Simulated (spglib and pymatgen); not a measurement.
## HfZrW4 structure problem

```cif
data_Hf4W16Zr4
_chemical_formula_sum 'Zr4 Hf4 W16'
_space_group_name_H-M_alt 'F-43m'
_space_group_IT_number 216
_space_group_name_Hall 'F -4 2 3'
_cell_length_a 7.61304
_cell_length_b 7.61304
_cell_length_c 7.61304
_cell_angle_alpha 90.000
_cell_angle_beta 90.000
_cell_angle_gamma 90.000
loop_
_atom_site_label
_atom_site_type_symbol
_atom_site_symmetry_multiplicity
_atom_site_Wyckoff_symbol
_atom_site_fract_x
_atom_site_fract_y
_atom_site_fract_z
_atom_site_occupancy
Zr1 Zr 4 a 0.00000 0.00000 0.00000 1
Hf1 Hf 4 d 0.75000 0.75000 0.75000 1
W1 W 16 e 0.37503 0.37503 0.37503 1
```

Question: List the strongest reflections for Cu Kα radiation (λ = 1.54184 Å).

Answer: Simulated powder pattern, Cu Kα, λ = 1.54184 Å (kinematic, ideal powder, no thermal factors, no anomalous dispersion; the 30 strongest lines at most, above 1 %, up to 2θ = 90°):

| 2θ (°) | d (Å) | I/Imax (%) | hkl |
|---|---|---|---|
| 20.20 | 4.395 | 19 | (111) |
| 23.37 | 3.807 | 2.1 | (200) |
| 33.29 | 2.692 | 18 | (220) |
| 39.25 | 2.295 | 100 | (311) |
| 41.07 | 2.198 | 51 | (222) |
| 47.79 | 1.903 | 9.9 | (400) |
| 52.39 | 1.747 | 5.0 | (331) |
| 53.85 | 1.702 | 1.0 | (420) |
| 59.48 | 1.554 | 6.9 | (422) |
| 63.50 | 1.465 | 33 | (511)+(333) |
| 69.90 | 1.346 | 30 | (440) |
| 73.61 | 1.287 | 3.8 | (531) |
| 79.65 | 1.204 | 3.0 | (620) |
| 83.22 | 1.161 | 12 | (533) |
| 84.40 | 1.148 | 21 | (622) |
| 89.11 | 1.099 | 2.5 | (444) |

Structure: Materials Project mp-1224067, relaxed with DFT. Worked out with spglib and pymatgen to 0.01 Å.
